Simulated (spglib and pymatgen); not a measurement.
Space group Pm-3m (No. 221); a = 4.6406 Å, b = 4.6406 Å, c = 4.6406 Å, α = 90.00°, β = 90.00°, γ = 90.00°

```json
[
 {"atom": "Na", "site": "1a", "symmetry": "m-3m", "x": "0.0000", "y": "0.0000", "z": "0.0000"},
 {"atom": "Hg", "site": "3c", "symmetry": "4/mm.m", "x": "0.0000", "y": "0.5000", "z": "0.5000"}
]
```

In a 2×2×2 supercell of the conventional cell, repeated periodically, the Hg atom at (0.0000, 0.5000, 0.5000) of the first cell is removed; no atom relaxes.

**Question.** Give the symmetry of the changed crystal and its independent sites.

**Answer.** Tetragonal, point group 4/mmm (order 16, from 48), Pearson symbol tP31. Sites in one of the equivalent settings:

Space group P4/mmm (No. 123); a = b = c = 9.2813 Å, α = β = γ = 90.00°

| atom | site | symmetry | x | y | z |
|---|---|---|---|---|---|
| Na | 4j | m.2m | 0.2500 | 0.2500 | 0.0000 |
| Na | 4k | m.2m | 0.2500 | 0.2500 | 0.5000 |
| Hg | 2f | mmm. | 0.0000 | 0.5000 | 0.0000 |
| Hg | 1c | 4/mmm | 0.5000 | 0.5000 | 0.0000 |
| Hg | 1b | 4/mmm | 0.0000 | 0.0000 | 0.5000 |
| Hg | 2e | mmm. | 0.0000 | 0.5000 | 0.5000 |
| Hg | 1d | 4/mmm | 0.5000 | 0.5000 | 0.5000 |
| Hg | 8s | .m. | 0.0000 | 0.2500 | 0.2500 |
| Hg | 8t | .m. | 0.2500 | 0.5000 | 0.2500 |

The structure is the DFT-relaxed one (GGA, GGA+U or r2SCAN) of Materials Project entry mp-1186137. (spglib and pymatgen; tolerance 0.01 Å.)
